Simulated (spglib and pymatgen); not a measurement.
## CeTl(PSe$_{3}$)$_{2}$ in P2₁/c

Space group P2₁/c (No. 14); a = 12.506 Å, b = 7.865 Å, c = 12.008 Å, α = γ = 90.00°, β = 109.69°

```
atom  site  symmetry       x       y       z
----  ----  --------  ------  ------  ------
Ce      4e         1  0.3492  0.6042  0.0946
Tl      4e         1  0.1282  0.4102  0.3752
P       4e         1  0.3222  0.0974  0.2539
P       4e         1  0.2081  0.8819  0.2678
Se      4e         1  0.1276  0.7851  0.0850
Se      4e         1  0.6703  0.1860  0.1317
Se      4e         1  0.2111  0.2920  0.1380
Se      4e         1  0.5524  0.4731  0.3152
Se      4e         1  0.4100  0.1922  0.4360
Se      4e         1  0.1088  0.9810  0.3721
```

Question: Decompose the zone-centre vibrations into irreducible representations and say which are IR or Raman active.

Answer: Point group 2/m, 40 atoms in the primitive cell, 120 modes. Γ = 30Ag + 30Bg + 30Au + 30Bu. Acoustic: Au + 2Bu. IR active: 29Au + 28Bu. Raman active: 30Ag + 30Bg. Silent: none. (Labels as in phonopy's character tables, standard setting.)

The structure is the DFT-relaxed one (GGA, GGA+U or r2SCAN) of Materials Project entry mp-1195195. By spglib and pymatgen, symprec 0.01 Å.
